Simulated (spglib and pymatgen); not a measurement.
RbCaZrF₇ in Cmcm

Space group Cmcm (No. 63); a = 6.992 Å, b = 11.366 Å, c = 8.662 Å, α = β = γ = 90.00°

| atom | site | symmetry | x | y | z |
|---|---|---|---|---|---|
| Rb | 4a | 2/m.. | 0.0000 | 0.0000 | 0.0000 |
| Ca | 4c | m2m | 0.0000 | 0.3094 | 0.2500 |
| Zr | 4c | m2m | 0.0000 | 0.6928 | 0.2500 |
| F | 4c | m2m | 0.0000 | 0.5103 | 0.2500 |
| F | 8f | m.. | 0.0000 | 0.7000 | 0.0129 |
| F | 8g | ..m | 0.3248 | 0.3468 | 0.2500 |
| F | 8g | ..m | 0.2064 | 0.1425 | 0.2500 |

Task: Decompose the zone-centre vibrations into irreducible representations and say which are IR or Raman active.

Result: Point group mmm, 20 atoms in the primitive cell, 60 modes. Γ = 9Ag + 8B1g + 3B2g + 7B3g + 4Au + 9B1u + 11B2u + 9B3u. Acoustic: B1u + B2u + B3u. IR active: 8B1u + 10B2u + 8B3u. Raman active: 9Ag + 8B1g + 3B2g + 7B3g. Silent: 4Au. (Labels as in phonopy's character tables, standard setting.)

Coordinates from mp-1209261 of the Materials Project (computed, not measured). (spglib and pymatgen; tolerance 0.01 Å.)
